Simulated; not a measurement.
# Moving the knobs of a GW run on Lu2CCl2 (layers cut from the bulk crystal)

Aim: change settings of a G0W0 run on Lu2CCl2 (layers cut from the bulk crystal) and see what moves.

Calculated with an electronic-structure code; G0W0 on PBEsol, plane waves, PAW.

In doubt: one-shot GW on d or f shells is unsure, so the values of those runs are not to be relied on.

## Step 1: Starting point

The cell holds 5 atoms: 2 Cl, 2 Lu and 1 C. Its edges and angles: a = 3.531 Å, b = 3.531 Å, c = 35.200 Å, α = 90.0°, β = 90.0°, γ = 120.0°. It derives from Lu2CCl2. Vacuum lies along c.

The structure was relaxed with PBEsol-D3(BJ). The runs that relaxed it are not among those shown. Spin-orbit coupling is left out unless a step names it. The default PAW set here is soft_2. Its files were made with PBE. The Coulomb interaction is cut off across the vacuum.

## Step 2: The base run: 6×6×1 mesh, 210 empty bands, screening to 39 eV

Now the one-shot GW correction: screening in the RPA, then the self-energy of the levels asked for.

Contents of input.yaml:

```yaml
crystal:
  lattice:
    - [3.5308224587, 0.0, 0.0]
    - [-1.7654112294, 3.0577819455, 0.0]
    - [0.0, 0.0, 35.2]
  atoms:
    - { symbol: Cl, position: [0.2762067727, 0.7237932273, 0.4147911811] }
    - { symbol: Lu, position: [0.9428734393, 0.0571265607, 0.4635571155] }
    - { symbol: C, position: [0.609540106, 0.390459894, 0.5] }
    - { symbol: Lu, position: [0.2762067727, 0.7237932273, 0.5364428845] }
    - { symbol: Cl, position: [0.9428734393, 0.0571265607, 0.5852088189] }
  periodic: [true, true, false]
kpoints:
  mp_grid: { grid: [6, 6, 1] }
hamiltonian:
  xc: pbesol
scf:
  occupations: { method: fixed }
gw:
  n_empty_bands: 210
  ecut_chi: 39.0
  qp_bands: [v2, c2]
  qp_kpoints: band_edges
  screening: { model: contour_deformation }
```

Launch:

```console
dft run input.yaml --threads 4 --pin off --max-ram 17510MiB --backend cpu --events-out ev --progress --plain --runs-dir out
```

Numbers of over 12 decimals in the logs are rounded to 6 here.

The log of the run:

```text
Engine: dft, aarch64-unknown-linux-gnu
Pseudopotentials: kind: paw
Pseudopotential: Cl, paw, valence charge 7, recommended cutoff 420 eV (normal), Cl.paw
Pseudopotential: Lu, paw, valence charge 25, recommended cutoff 420 eV (normal), Lu.paw
Pseudopotential: C, paw, valence charge 4, recommended cutoff 420 eV (normal), C.paw
Functional definition: PBEsol
  exchange = pbesol_x
  correlation = pbesol_c
Crystal: 5 atoms, lattice volume = 380.036 Å³
Basis set: ecut = 420 eV, 7383 PW (Γ)
Bands: 41, of which v1, the nominal top of the filled ones, is band 34 counted from 1 (33 counted from 0)
Symmetry: 12 space group operations
Space group: P-3m1 (ITA 164), of the structure as read, at distance tolerance 7.2e-5 Å
k-points: 7 of 36
Non-local potential: Cl, projectors of the file, l = 0: 2, l = 1: 2, l = 2: 2
Non-local potential: Lu, projectors of the file, l = 0: 3, l = 1: 2, l = 2: 2, l = 3: 3
Non-local potential: C, projectors of the file, l = 0: 2, l = 1: 2, l = 2: 1
PAW form: soft (Blöchl's): semilocal exchange-correlation on the pseudo side does not see the compensation charge
PAW frozen core: Cl, regenerated for the run's functional, and the local potential with it (the file was generated under x = pbe(κ = 0.804, μ = 0.219515), c = pbe(β = 0.066725))
PAW frozen core: Lu, regenerated for the run's functional, and the local potential with it (the file was generated under x = pbe(κ = 0.804, μ = 0.219515), c = pbe(β = 0.066725))
PAW frozen core: C, regenerated for the run's functional, and the local potential with it (the file was generated under x = pbe(κ = 0.804, μ = 0.219515), c = pbe(β = 0.066725))
PAW one-centre angular grid: Cl, 110 points (default); XC on 64 Gauss nodes
PAW one-centre angular grid: Lu, 590 points (default); XC on 64 Gauss nodes
PAW one-centre angular grid: C, 110 points (default); XC on 64 Gauss nodes
Initial density: superposition of atomic densities (neutral atoms: chi_scale 0, normalization atom), corrected by the library's trained network
Initial wavefunctions: pseudopotential atomic-orbital guess
Functional: x = pbesol(κ = 0.804, μ = 0.123457), c = pbesol(β = 0.046)
SCF iter   1: F=—  HF=-31599.138015 eV  |F-HF|=—  |Δ(HF+E_count)|=         —  Δρ=2.84e-3  dr2=5.01e-2  ethr=1.77e-3  ⟨swp⟩=7.4  Hψ=1518  notcnv=0  defer=32
preconditioner: auto → Resta (q_TF=auto, 2.048 Å⁻¹)  ε∞=2.3  [insulator: Δε(μ)=0.689 eV  Ē_g=13.209 eV  n_scr=22 (ndim 8)  ℏωp=15.2 eV  f_vac=0.743  ε∞_Penn≈2.3  vacuum switching on, ρ_ref=1.3e-2 e/Å³]
SCF iter   2: F=—  HF=-31599.126654 eV  |F-HF|=—  |Δ(HF+E_count)|=   1.14e-2  Δρ=8.74e-4  dr2=2.19e-3  ethr=7.37e-5  ⟨swp⟩=4.0  Hψ=763  notcnv=0  defer=34
[...]
k-point 1: bands = [... 30 lower, -8.3165, -6.6725, -6.3304, -5.7479, -3.3134, -1.9366, -1.7862, -0.9251 (-0.9251°), ... 3 higher]
  k-point 2: bands = [... 30 lower, -8.5158, -7.0624, -6.4846, -5.7854, -4.4352, -1.3221, -0.9274, -0.3470, ... 3 higher]
  k-point 6: bands = [... 30 lower, -8.8666, -7.1246, -7.1246, -6.1316, -2.0393, -1.6064, -1.6064, -0.1169, ... 3 higher]
  ° read free of the cell's end (the report's vacuum.weakly_bound_levels)
--- G₀W₀: contour deformation, 7 samples at zero and on the imaginary axis and 2 off it, 36 q-points, 210 empty bands' worth ---
  eigenvalues of the whole cell's RPA ε∞ on this k-mesh (on a slab, of 1 + 4πα/V) = 1.1930, 5.0062, 5.0062; static W/v taken at q = 0 is 0.402596
  bands read: the sum over 244 bands ends inside a degenerate multiplet in 1 slot, whose members it reads at an even weight; the widest, k=0: bands 244 to 245 (counted from 1) at 1/2 each
  gw.qp_kpoints: band_edges: 7 of 7 stored k-points solved, in 1 pass; an edge of the gap read off the rows below is read off those points alone
  `?` marks the rows in doubt; gw_qp.tsv's column doubts and the gw_qp event give each row's grounds
    ik  band        ε_KS         Σx   Σc(E_QP)       V_xc       Z   E_QP_lin       E_QP  E_QP is
     0    33     -5.6291   -20.7436     2.4748   -18.1465  0.6729    -5.7529    -5.7514  root
     0    34     -5.6291   -20.7436     2.4748   -18.1465  0.6729    -5.7529    -5.7514  root
     0    35     -2.3919    -9.2410    -4.6461   -14.6186  0.6719    -1.5064    -1.6604  root ?
     0    36     -2.3919    -9.2410    -4.6461   -14.6186  0.6719    -1.5064    -1.6604  root ?
     1    33     -6.3304   -20.4351     2.6701   -17.5773  0.6574    -6.5225    -6.5180  root
     1    34     -5.7479   -20.1782     2.4577   -17.6310  0.6697    -5.8383    -5.8375  root
     1    35     -3.3134    -9.3290    -4.1118   -14.1068  0.6833    -2.5522    -2.6474  root
     1    36     -1.9366    -9.2437    -4.4070   -14.3638  0.6902    -1.0913    -1.2236  root ?
     2    33     -6.4846   -19.0126     2.6588   -16.2011  0.6588    -6.6398    -6.6372  root
     2    34     -5.7854   -19.9171     2.4970   -17.3635  0.6682    -5.8423    -5.8420  root
     2    35     -4.4352    -9.1553    -3.6473   -13.4175  0.6956    -3.7497    -3.8202  root
     2    36     -1.3221    -8.8012    -4.3731   -13.8700  0.6873    -0.5261    -0.6265  root ?
[...]
3    36     -1.2350    -8.6505    -4.3431   -13.7692  0.6934    -0.3366    -0.4594  root ?
[...]
4    36     -2.6509    -9.5660    -4.2704   -14.5276  0.6815    -1.8548    -1.9597  root ?
[...]
5    34     -6.2580   -18.3117     2.5863   -15.6551  0.6613    -6.3288    -6.3283  root
     5    35     -3.6471   -10.2776    -3.6234   -14.5307  0.6800    -2.9428    -3.0174  root
     5    36     -1.5800    -9.6359    -4.5340   -14.8918  0.6816    -0.7439    -0.8580  root ?
     6    33     -7.1246   -18.8728     3.0061   -15.7728  0.6320    -7.2194    -7.2185  root
     6    34     -6.1316   -18.6061     2.6143   -15.9201  0.6631    -6.2038    -6.2033  root
     6    35     -2.0393    -9.4559    -4.4739   -14.6389  0.6822    -1.2272    -1.3302  root ?
     6    36     -1.6064    -9.9733    -4.5492   -15.2503  0.6911    -0.7371    -0.8787  root ?
[key lines of the parts left out:]
SCF converged after 8 iterations
Free energy (F): -31599.126801 eV
Fermi energy:    -5.629053 eV
```

The job ended after 76 s (4 threads of Arm Neoverse V2, shared host; peak memory 1.6 GiB; 4.9 min of CPU time).

Reading the cycles: dr2 is the Hartree energy of the density residual (eV), the measure of convergence; HF is the Harris–Foulkes estimate of the energy, which meets the free energy F at convergence.

Numbers from this step:

* bands summed: 244
* plane waves in the screening matrix: 197
* q-points in the mesh: 36
* G0W0 gap on the mesh: 1.481 eV
* k of the valence top: 0, 0, 0
* k of the conduction bottom: 0, -0.5, 0
* starting gap on the mesh: 0.7531 eV
* Z at the valence top: 0.6729
* Z at the conduction bottom: 0.6979
* least direct G0W0 gap on the computed points: 1.538 eV

The gap on the mesh goes from 0.75 eV to 1.48 eV, a correction of +0.73 eV. Between the two edge states, bare exchange in place of the xc potential would open the gap by 6.69 eV, and correlation takes back 5.96 eV.

## Step 3: Variant: frequency model

Edit input.yaml of step 2 so:

```diff
@@ -23,2 +23,2 @@
   qp_kpoints: band_edges
-  screening: { model: contour_deformation }
+  screening: { model: godby_needs }
```

The log of the run:

```text
[...]
Crystal: 5 atoms, lattice volume = 380.036 Å³
Basis set: ecut = 420 eV, 7383 PW (Γ)
Bands: 41, of which v1, the nominal top of the filled ones, is band 34 counted from 1 (33 counted from 0)
[... 1 set-up line left out ...]
[...]
k-points: 7 of 36
[...]
SCF iter   1: F=—  HF=-31599.138015 eV  |F-HF|=—  |Δ(HF+E_count)|=         —  Δρ=2.84e-3  dr2=5.01e-2  ethr=1.77e-3  ⟨swp⟩=7.4  Hψ=1518  notcnv=0  defer=32
[...]
SCF iter   8: F=-31599.126801 eV  HF=-31599.126801 eV  |F-HF|=1.61e-8  |Δ(HF+E_count)|=   3.08e-7  Δρ=2.17e-6  dr2=1.15e-8  ethr=1.47e-10  ⟨swp⟩=20.3  Hψ=1850  notcnv=0
SCF 1 converged in 8 iterations: F = -31599.126801 eV  dr2 = 1.15e-8
[...]
NSCF: frozen V_eff on 7 k-points
G₀W₀ screening: q 1/7
[... further progress lines ...]
SCF converged after 8 iterations
Free energy (F): -31599.126801 eV
[...]
Internal energy: -31599.126801 eV  (E = F + TS)
E sigma→0 (E₀):  -31599.126801 eV
Fermi energy:    -5.629053 eV
[...]
--- Band table (eV; the first three rows and the last of 7) ---
  k-point 0: bands = [... 30 lower, -8.2088, -6.7946, -5.6291, -5.6291, -2.3919, -2.3919, -2.2119, -1.4604 (-1.4604°), ... 3 higher]
  k-point 1: bands = [... 30 lower, -8.3165, -6.6725, -6.3304, -5.7479, -3.3134, -1.9366, -1.7862, -0.9251 (-0.9251°), ... 3 higher]
  k-point 2: bands = [... 30 lower, -8.5158, -7.0624, -6.4846, -5.7854, -4.4352, -1.3221, -0.9274, -0.3470, ... 3 higher]
  k-point 6: bands = [... 30 lower, -8.8666, -7.1246, -7.1246, -6.1316, -2.0393, -1.6064, -1.6064, -0.1169, ... 3 higher]
  ° read free of the cell's end (the report's vacuum.weakly_bound_levels)
--- G₀W₀: ω_p = 37.4205 eV, 36 q-points, 210 empty bands' worth ---
[...]
GN-PPA: 432652/1578949 pairs with Re ω̃² < 0 across q-mesh
[...]
0    33     -5.6291   -20.7436     2.4309   -18.1465  0.7876    -5.7954    -5.7952  root
     0    34     -5.6291   -20.7436     2.4309   -18.1465  0.7876    -5.7954    -5.7952  root
     0    35     -2.3919    -9.2410    -4.3840   -14.6186  0.8090    -1.3920    -1.3983  root
     0    36     -2.3919    -9.2410    -4.3840   -14.6186  0.8090    -1.3920    -1.3983  root
     1    33     -6.3304   -20.4351     2.5717   -17.5773  0.7867    -6.6169    -6.6165  root
     1    34     -5.7479   -20.1782     2.4104   -17.6310  0.7867    -5.8849    -5.8847  root
     1    35     -3.3134    -9.3290    -3.9636   -14.1068  0.8095    -2.4957    -2.4992  root
     1    36     -1.9366    -9.2437    -4.1855   -14.3638  0.8115    -0.9964    -1.0020  root
[...]
6    33     -7.1246   -18.8728     2.8756   -15.7728  0.7835    -7.3495    -7.3490  root
     6    34     -6.1316   -18.6061     2.5503   -15.9201  0.7841    -6.2674    -6.2672  root
     6    35     -2.0393    -9.4559    -4.2493   -14.6389  0.8016    -1.1074    -1.1057  root
     6    36     -1.6064    -9.9733    -4.2906   -15.2503  0.8042    -0.6124    -0.6200  root
```

Wall time 61 s (4 threads); peak memory 1.5 GiB.

The G0W0 gap on the mesh is 1.580 eV.

Against the base:

```tsv
setting	base	variant
frequency model	contour deformation	plasmon pole
```

```tsv
quantity	variant	base
starting gap on the mesh	0.753	0.753
G0W0 gap on the mesh	1.580	1.481
least direct G0W0 gap on the computed points	1.628	1.538
Z at the valence top	0.788	0.673
Z at the conduction bottom	0.811	0.698
```

## Step 4: Summary of results

| Item | Value |
| --- | --- |
| base | 1.48 eV, 76 s |
| frequency model | 1.58 eV, 61 s |

**Reading.** Frequency model: the gap moves by +0.10 eV. All runs here use a coarse mesh and modest cutoffs; they test settings and are not final values. Mesh or cutoff lie under what a gap needs, so these runs test behaviour and cost; their gaps are not to be quoted. The mesh in the plane is coarse for a sheet; gap and any exciton binding can still move on denser ones. The many-body steps are scalar-relativistic: spin-orbit coupling is not in them.

[Paths, hosts, dates, memory and timing lines, banners, echoed tables and standing remarks are left out of the program output.]

[Logs are printed without paths, hosts, clocks, repeated set-up lines and the standing remarks that a program may print on its own settings, such as how far it seeks lower states.]

[Runs of the session that timed out or met a known fault of the program may be left out.]

[Cells called generated may have been cut or substituted from an entry of the Crystallography Open Database or the Materials Project.]

[Hosts, paths, dates, database ids (printed as entryN), source tags and the programs' standing remarks are cut or masked in the printed files.]
